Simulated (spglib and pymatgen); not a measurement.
Space group P4₂/mnm (No. 136); a = 10.223 Å, b = 10.223 Å, c = 5.682 Å, α = 90.00°, β = 90.00°, γ = 90.00°

| atom | site | symmetry | x | y | z |
|---|---|---|---|---|---|
| Zr | 4f | m.2m | 0.3986 | 0.3986 | 0.0000 |
| Zr | 8i | m.. | 0.1299 | 0.4653 | 0.0000 |
| Zr | 8j | ..m | 0.1819 | 0.1819 | 0.2507 |
| Re | 2a | m.mm | 0.0000 | 0.0000 | 0.0000 |
| Re | 8i | m.. | 0.0692 | 0.7515 | 0.0000 |

Question: Expand the sites to the full conventional cell.

Answer: 30 atoms, in fractional coordinates:

```json
[
 {"atom": "Zr", "x": "0.1014", "y": "0.8986", "z": "0.5000"},
 {"atom": "Zr", "x": "0.3986", "y": "0.3986", "z": "0.0000"},
 {"atom": "Zr", "x": "0.6014", "y": "0.6014", "z": "0.0000"},
 {"atom": "Zr", "x": "0.8986", "y": "0.1014", "z": "0.5000"},
 {"atom": "Zr", "x": "0.0347", "y": "0.6299", "z": "0.5000"},
 {"atom": "Zr", "x": "0.1299", "y": "0.4653", "z": "0.0000"},
 {"atom": "Zr", "x": "0.3701", "y": "0.9653", "z": "0.5000"},
 {"atom": "Zr", "x": "0.4653", "y": "0.1299", "z": "0.0000"},
 {"atom": "Zr", "x": "0.5347", "y": "0.8701", "z": "0.0000"},
 {"atom": "Zr", "x": "0.6299", "y": "0.0347", "z": "0.5000"},
 {"atom": "Zr", "x": "0.8701", "y": "0.5347", "z": "0.0000"},
 {"atom": "Zr", "x": "0.9653", "y": "0.3701", "z": "0.5000"},
 {"atom": "Zr", "x": "0.1819", "y": "0.1819", "z": "0.2507"},
 {"atom": "Zr", "x": "0.1819", "y": "0.1819", "z": "0.7493"},
 {"atom": "Zr", "x": "0.3181", "y": "0.6819", "z": "0.2493"},
 {"atom": "Zr", "x": "0.3181", "y": "0.6819", "z": "0.7507"},
 {"atom": "Zr", "x": "0.6819", "y": "0.3181", "z": "0.2493"},
 {"atom": "Zr", "x": "0.6819", "y": "0.3181", "z": "0.7507"},
 {"atom": "Zr", "x": "0.8181", "y": "0.8181", "z": "0.2507"},
 {"atom": "Zr", "x": "0.8181", "y": "0.8181", "z": "0.7493"},
 {"atom": "Re", "x": "0.0000", "y": "0.0000", "z": "0.0000"},
 {"atom": "Re", "x": "0.5000", "y": "0.5000", "z": "0.5000"},
 {"atom": "Re", "x": "0.0692", "y": "0.7515", "z": "0.0000"},
 {"atom": "Re", "x": "0.2485", "y": "0.9308", "z": "0.0000"},
 {"atom": "Re", "x": "0.2515", "y": "0.4308", "z": "0.5000"},
 {"atom": "Re", "x": "0.4308", "y": "0.2515", "z": "0.5000"},
 {"atom": "Re", "x": "0.5692", "y": "0.7485", "z": "0.5000"},
 {"atom": "Re", "x": "0.7485", "y": "0.5692", "z": "0.5000"},
 {"atom": "Re", "x": "0.7515", "y": "0.0692", "z": "0.0000"},
 {"atom": "Re", "x": "0.9308", "y": "0.2485", "z": "0.0000"}
]
```

Coordinates from mp-1193848 of the Materials Project (computed, not measured). Analysis: spglib and pymatgen, 0.01 Å.
